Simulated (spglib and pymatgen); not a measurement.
Space group P6₃/mmc (No. 194); a = b = 7.099 Å, c = 5.474 Å, α = β = 90.00°, γ = 120.00°

```csv
atom,site,symmetry,x,y,z
Dy,2d,-6m2,0.6667,0.3333,0.2500
Lu,6h,mm2,0.1661,0.3322,0.2500
```

**Question.** Expand the sites to the full conventional cell.

**Answer.** 8 atoms, in fractional coordinates:

```
atom       x       y       z
----  ------  ------  ------
Dy    0.3333  0.6667  0.7500
Dy    0.6667  0.3333  0.2500
Lu    0.1661  0.3322  0.2500
Lu    0.1661  0.8339  0.2500
Lu    0.3322  0.1661  0.7500
Lu    0.6678  0.8339  0.2500
Lu    0.8339  0.1661  0.7500
Lu    0.8339  0.6678  0.7500
```

Structure: Materials Project mp-1183846, relaxed with DFT. Worked out with spglib and pymatgen to 0.01 Å.
